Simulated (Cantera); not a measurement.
Predominance diagram of Li at 850 K against the partial pressures of O2 and F2 (log10, bar). Source: NASA polynomial tables (part measured, part estimated), evaluated in Cantera. Candidates: Li(l), LiF(s), Li2O(s). Only these pure phases compete in this equilibrium. Not in the tables: the peroxide.

Question: Which phase is stable at these pairs, and which metal-bearing vapour leads over it? (-28.7, -39.2); (-30, -23.5); (-16.5, -35.3); (-15.2, -35.3); (-3, -3.9); (-15.2, -7.8); (-19.2, -19.6)

Answer: 
| log p(O2) | log p(F2) | phase | chief vapour | log p (bar) |
|---|---|---|---|---|
| -28.7 | -39.2 | LiF(s) | Li2F2 | -8.6 |
| -30 | -23.5 | LiF(s) | Li2F2 | -8.6 |
| -16.5 | -35.3 | LiF(s) | Li2F2 | -8.6 |
| -15.2 | -35.3 | LiF(s) | Li2F2 | -8.6 |
| -3 | -3.9 | LiF(s) | Li2F2 | -8.6 |
| -15.2 | -7.8 | LiF(s) | Li2F2 | -8.6 |
| -19.2 | -19.6 | LiF(s) | Li2F2 | -8.6 |
